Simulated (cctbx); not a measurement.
# Resonant diffraction in CuBi4S11

Space group Cm (no. 8), a = 20.4200 Å, b = 4.8200 Å, c = 9.7640 Å, α = 90.00°, β = 105.67°, γ = 90.00°.

```csv
atom,mult.,x,y,z,Ueq (Å²)
Bi1,2,0.6987,0,0.8700,0.0034
Bi2,2,0.7470,1/2,0.5283,0.0037
Bi3,2,0.9682,1/2,0.5514,0.0029
Bi4,2,0.9098,0,0.8627,0.0025
Cu1,2,0.5822,0,0.2099,0.0043
S1,2,0.6661,0,0.0600,0.0079
S2,2,0.5091,1/2,0.0309,0.0058
S3,2,0.7082,1/2,0.7972,0.0056
S4,2,0.6408,1/2,0.3602,0.0056
S5,2,0.7583,0,0.6189,0.0058
S6,2,0.8995,1/2,0.7859,0.0070
S7,2,0.8313,1/2,0.4168,0.0070
S8,2,0.8289,0,0.9901,0.0061
S9,2,0.9475,0,0.6029,0.0057
S10,2,0.5805,0,0.6981,0.0052
S11,2,0.9883,1/2,0.3404,0.0050
```

The model was made for the exercise: a known structure type with other elements put in, its volume estimated, not relaxed; displacement parameters are assumed.

Calculated with cctbx: free-atom f′ and f″ from the Sasaki tables, no fine structure; amplitudes in electrons.

How do |F(hkl)| and |F(−h−k−l)| change across the Bi L3 edge?

```text
E (eV)    f'(Bi)   f''           |F|3 1 1        |F|0 0 3        |F|0 0 2        |F|1 1 1
  12819   -9.16   4.26      167.7/ 167.7    420.6/ 419.2    212.2/ 211.9    396.5/ 396.6
  13169  -10.85   4.08      164.5/ 164.5    407.5/ 406.1    205.8/ 205.6    388.8/ 388.9
  13299  -12.22   4.01      161.9/ 161.9    396.9/ 395.4    200.8/ 200.6    382.5/ 382.6
  13359  -13.55   3.98      159.3/ 159.4    386.6/ 385.0    195.9/ 195.7    376.5/ 376.5
  13389  -14.88   3.97      156.7/ 156.8    376.3/ 374.7    191.0/ 190.8    370.4/ 370.4
  13404  -16.20   3.96      154.1/ 154.3    366.0/ 364.3    186.2/ 186.0    364.3/ 364.4
  13411  -17.37   3.96      151.8/ 152.0    356.9/ 355.1    181.9/ 181.7    359.0/ 359.0
  13415  -18.64   3.96      149.4/ 149.6    347.1/ 345.2    177.2/ 177.1    353.2/ 353.2
  13423  -19.10  10.11      148.7/ 151.2    353.7/ 347.1    177.7/ 178.8    354.5/ 353.5
  13427  -17.59  10.11      151.7/ 154.0    365.1/ 358.8    183.2/ 184.2    361.4/ 360.4
  13434  -16.30  10.10      154.2/ 156.5    374.9/ 368.8    187.8/ 188.9    367.2/ 366.3
  13449  -14.89  10.08      156.9/ 159.1    385.4/ 379.6    192.9/ 193.9    373.6/ 372.6
  13479  -13.50  10.04      159.7/ 161.8    395.9/ 390.3    197.9/ 198.9    379.9/ 379.0
  13569  -11.67   9.93      163.2/ 165.2    409.7/ 404.3    204.5/ 205.4    388.1/ 387.3
  13819   -9.76   9.63      166.9/ 168.8    423.8/ 418.8    211.2/ 212.0    396.6/ 395.9
```

The edge is at 13419 eV. f′ of Bi falls from -12.2 e at 13299 eV to -18.6 e at 4 eV below it, and f″ steps from 3.96 to 10.11 e across it. Over that approach |F| changes by -8 % (3 1 1), -13 % (0 0 3), -12 % (0 0 2) and -8 % (1 1 1): a reflection falls where Bi scatters in phase with the total and rises where it scatters against it; it hardly moves where the Bi term is small or cancels by symmetry or lies in quadrature to the total. The f″ term interferes with the normal scattering with opposite sign for the two Friedel mates. The largest Friedel difference in the scan is 1.9 % of the mean (0 0 3, at 13423 eV).

Measured cost: 0.49 s on 1 thread of Arm Neoverse N1, shared host (cctbx, resonant scattering, CuBi4S11).

[Logs are printed without paths, hosts, clocks, repeated set-up lines and the standing remarks that a program may print on its own settings, such as how far it seeks lower states.]
